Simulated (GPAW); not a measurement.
# How K3Zn absorbs and reflects light

Aim: the dielectric function of K3Zn, and the optical constants that follow from it.

Program: GPAW 26.7.0. Level of theory: DFT, PBE, plane-wave PAW (GPAW data sets), scalar-relativistic, RPA, optical limit. Results are calculated unless marked as measured.

Most raw output is cut from this account.

### 1. The structure

It takes space group Fm-3m (No. 225, cubic). The conventional cell has a = 9.387 Å, b = 9.387 Å, c = 9.387 Å, α = 90.00°, β = 90.00°, γ = 90.00°. Zn has 8 K at 4.06 Å nearest. Nearest to K lie 8 K at 4.06 Å. Nearest to K lie 4 Zn at 4.06 Å and 4 K at 4.06 Å. Farther neighbours are not listed.

Coordinates:

```
Zn K
1.0
     0.00000    4.69361    4.69361
     4.69361    0.00000    4.69361
     4.69361    4.69361    0.00000
Zn K
1 3
Direct
  0.00000 0.00000 0.00000
  0.50000 0.50000 0.50000
  0.25000 0.25000 0.25000
  0.75000 0.75000 0.75000
```

### 2. Ground state

The self-consistent density comes first; it also tells whether there is a gap, which decides the occupations and the need for a Drude term.

This step: DFT, PBE, plane-wave PAW (GPAW data sets), scalar-relativistic, ground state (GPAW 26.7.0).

gs.py

```python
from ase import Atoms
from ase.dft.bandgap import bandgap
from gpaw import GPAW, PW, FermiDirac

atoms = Atoms(['Zn', 'K', 'K', 'K'],
              cell=[[0.00000000, 4.69361100, 4.69361100],
                    [4.69361100, 0.00000000, 4.69361100],
                    [4.69361100, 4.69361100, 0.00000000]],
              scaled_positions=[[0.00000000, 0.00000000, 0.00000000],
                                [0.50000000, 0.50000000, 0.50000000],
                                [0.25000000, 0.25000000, 0.25000000],
                                [0.75000000, 0.75000000, 0.75000000]],
              pbc=[True, True, True])
atoms.calc = GPAW(mode=PW(400), xc='PBE', kpts={'size': (4, 4, 4), 'gamma': True},
                  occupations=FermiDirac(0.05), maxiter=150, txt='gs.txt')
print('energy (eV)', atoms.get_potential_energy())
print('Fermi level (eV)', atoms.calc.get_fermi_level())
print('valence electrons', atoms.calc.get_number_of_electrons())
print('gap (eV)', bandgap(atoms.calc, output=None)[0])
print('direct gap (eV)', bandgap(atoms.calc, direct=True, output=None)[0])
atoms.calc.write('gs.gpw')
```

On the command line:

```bash
$ OMP_NUM_THREADS=1 python gs.py
```

Wall time 20 s (1 thread of AMD EPYC 7R43, shared host); peak memory 0.18 GiB.

Read-outs, printed or worked out from the files:

| Property | Result |
| --- | --- |
| energy | -4.050 eV |
| Fermi energy | 1.682 eV |
| electrons | 39 |

There are states at the Fermi level within the smearing, so the occupations stay smeared and the carriers get a Drude term.

### 3. Bands for the response

The response needs many more empty bands than the density does.

This step: DFT, PBE, plane-wave PAW (GPAW data sets), scalar-relativistic, bands at fixed density (GPAW 26.7.0).

nscf.py

```python
from ase.dft.bandgap import bandgap
from gpaw import GPAW, FermiDirac

calc = GPAW('gs.gpw').fixed_density(kpts={'size': (8, 8, 8), 'gamma': True}, nbands=46, convergence={'bands': 40},
                                    occupations=FermiDirac(0.05), txt='nscf.txt')
print('gap (eV)', bandgap(calc, output=None)[0])
print('direct gap (eV)', bandgap(calc, direct=True, output=None)[0])
calc.write('full.gpw', mode='all')
```

On the command line:

```bash
$ OMP_NUM_THREADS=1 python nscf.py
```

It took 3.6 min on 1 thread; peak memory 0.29 GiB.

### 4. Dielectric function, RPA

Transitions between filled and empty bands, summed over the zone, give the optical response, so mesh, band count and broadening shape it.

The induced potential is part of this response.

This step: DFT, PBE, plane-wave PAW (GPAW data sets), scalar-relativistic, RPA, optical limit (GPAW 26.7.0).

df.py

```python
from gpaw.response.df import DielectricFunction

df = DielectricFunction('full.gpw', frequencies={'type': 'nonlinear', 'domega0': 0.03, 'omega2': 8},
                        ecut=50,
                        eta=0.2,
                        nbands=40,
                        rate=0.03,
                        txt='df.txt')
for direction in ['x']:
    df.get_dielectric_function(xc='RPA', direction=direction, filename=f'df_{direction}.csv')
```

On the command line:

```bash
$ OMP_NUM_THREADS=1 python df.py
```

It took 45 s on 1 thread; peak memory 0.82 GiB.

Sum at mesh points, not converged in k. Table of Im ε, E ∥ x by photon energy; read off at these points:

photon energy (eV), Im ε, E ∥ x and a bar:
```
    0.500       20.2 ##############################
    0.750       13.9 ####################
    1.000       14.8 ######################
    1.043       14.8 ######################
    1.250       12.9 ###################
    1.500        9.1 #############
    1.750        4.4 ######
    2.000        2.6 ###
    2.250        1.6 ##
    2.500        1.2 #
    2.750        0.8 #
    3.000        0.7 
    3.250        0.6 
    3.500        0.7 #
    3.750        0.7 #
    4.000        0.8 #
    4.250        0.8 #
    4.500        0.8 #
    4.750        0.8 #
    5.000        0.7 
    5.250        0.5 
    5.500        0.5 
    5.750        0.4 
    6.000        0.4 
    6.250        0.3 
    6.500        0.3 
    6.750        0.4
```

Values under 1 per cm are given as 1; sum at mesh points, not converged in k. Table of absorption coefficient, E ∥ x by photon energy:

```
photon energy (eV)  absorption coefficient, E ∥ x (1/cm)
             0.398                                 2.6e5
             0.587                                 2.6e5
             0.813                                 2.7e5
             1.010                                 3.2e5
             1.212                                 4.0e5
             1.417                                 4.7e5
             1.591                                 5.0e5
             1.804                                 4.9e5
             1.985                                 4.7e5
             2.206                                 4.5e5
             2.394                                 4.3e5
             2.585                                 4.1e5
             2.819                                 3.8e5
             3.018                                 3.4e5
             3.220                                 3.0e5
             3.385                                 2.7e5
             3.594                                 2.6e5
             3.807                                 2.4e5
             3.980                                 2.4e5
             4.200                                 2.6e5
             4.380                                 2.7e5
             4.607                                 2.8e5
             4.793                                 2.9e5
             4.981                                 2.9e5
             5.221                                 2.4e5
             5.416                                 2.0e5
             5.615                                 1.9e5
             5.816                                 1.8e5
             6.021                                 1.6e5
             6.177                                 1.5e5
             6.387                                 1.4e5
             6.602                                 1.5e5
             6.820                                 1.6e5
```

Sum at mesh points, not converged in k. Table of reflectivity at normal incidence, E ∥ x by photon energy; read off at these points:

```
photon energy (eV)  reflectivity at normal incidence, E ∥ x (%)
             0.500                                         77.4
             0.750                                         62.3
             1.000                                         55.4
             1.250                                         59.3
             1.500                                         65.4
             1.750                                         71.6
             2.000                                         71.8
             2.169                                         72.3
             2.250                                         72.0
             2.500                                         69.3
             2.750                                         66.4
             3.000                                         60.4
             3.250                                         45.7
             3.500                                         30.3
             3.750                                         22.8
             4.000                                         15.5
             4.250                                         14.2
             4.500                                         13.8
             4.750                                         14.4
             5.000                                         16.4
             5.250                                         13.4
             5.500                                         9.04
             5.750                                         7.13
             6.000                                         5.61
             6.250                                         3.92
             6.500                                         2.89
             6.750                                         2.64
```

Sum at mesh points, not converged in k. Table of loss function −Im 1/ε at q → 0, E ∥ x by energy loss; read off at these points:

```
energy loss (eV)  loss function −Im 1/ε at q → 0, E ∥ x
            0.40                                 0.0122
            0.60                                 0.0327
            0.80                                 0.0596
            1.00                                 0.0622
            1.20                                 0.0607
            1.40                                 0.0606
            1.60                                 0.0581
            1.80                                 0.0639
            2.00                                 0.0782
            2.20                                 0.0934
            2.40                                  0.124
            2.60                                  0.164
            2.80                                  0.229
            3.00                                  0.353
            3.20                                  0.658
            3.40                                   1.05
            3.60                                   1.22
            3.80                                   1.39
            4.00                                   1.29
            4.20                                   1.19
            4.40                                   1.18
            4.60                                   1.18
            4.80                                   1.23
            5.00                                   1.48
            5.20                                   1.80
            5.27                                   1.83
            5.40                                   1.71
            5.60                                   1.51
            5.80                                   1.37
            6.00                                   1.21
            6.20                                  0.986
            6.40                                  0.840
            6.60                                  0.738
            6.80                                  0.734
```

Sum at mesh points, not converged in k. Im ε, E ∥ x against photon energy; read off at these points:

```
photon energy (eV)  without local fields  with local fields
               0.4                  24.4               23.9
               0.6                  17.8               17.1
               0.8                  14.7               13.7
               1.0                  16.5               14.8
               1.2                  14.8               13.6
               1.4                  11.5               10.9
               1.6                  7.20               6.94
               1.8                  4.10               3.87
               2.0                  2.79               2.58
               2.2                  1.92               1.74
               2.4                  1.49               1.30
               2.6                  1.21               1.01
               2.8                  1.01              0.800
               3.0                 0.931              0.664
               3.2                  1.04              0.613
               3.4                  1.38              0.683
               3.6                  1.50              0.722
               3.8                  1.61              0.707
               4.0                  1.69              0.770
               4.2                  1.38              0.829
               4.4                  1.06              0.831
               4.6                 0.823              0.826
               4.8                 0.619              0.801
               5.0                 0.466              0.671
               5.2                 0.402              0.526
               5.4                 0.385              0.457
               5.6                 0.361              0.441
               5.8                 0.333              0.417
               6.0                 0.308              0.371
               6.2                 0.319              0.349
               6.4                 0.329              0.339
               6.6                 0.346              0.352
               6.8                 0.359              0.368
```

From ε follow the optical constants at some laser and lamp lines:

```
wavelength (nm)     n      k  R (%)    1/α
           1550  2.08  3.292   59.1  37 nm
           1064  2.15  3.252   58.1  26 nm
            800  1.26  3.183   67.0  20 nm
            532  0.38  1.848   71.2  23 nm
            308  0.66  0.594   15.2  41 nm
            248  0.60  0.558   16.4  35 nm
            193  0.77  0.220    3.2  70 nm
```

A polished face would reflect 71 % of daylight and look light grey (CIE x = 0.319, y = 0.339 under D65).

### 5. Outcome

What this shows: At this level (PBE, RPA) K3Zn is a metal. The mesh is too coarse to trust the carriers' weight, the reflectivity or the colour to better than tens of per cent. A polished face would reflect 71 % of daylight and look light grey (CIE x = 0.319, y = 0.339 under D65). The carriers' damping of 0.03 eV is typed, not computed; it shapes the response at the lowest energies. The curves end at 7 eV, about where the summed bands run out. In this version of GPAW the matrix elements of the optical limit are incomplete, which can lower ε − 1 by up to a tenth where first-row anions or d states rule, and shift it by more in d metals. GPAW's carrier term has the form −ωp²/(ω + i·rate)², which damps like twice the rate and fails at low energy, so the curves leave the lowest energies out. The sum runs over mesh points 0.14 Å⁻¹ apart with no interpolation, so peaks are partly noise of the mesh, and the Drude plasma energy, a sum over the Fermi surface, isn't converged.

[Machine, clock and banner lines and Python warnings are left out of the logs.]

[Logs are printed without paths, hosts, clocks, repeated set-up lines and the standing remarks that a program may print on its own settings, such as how far it seeks lower states.]

[Hosts, paths, dates, database ids (printed as entryN), source tags and the programs' standing remarks are cut or masked in the printed files.]
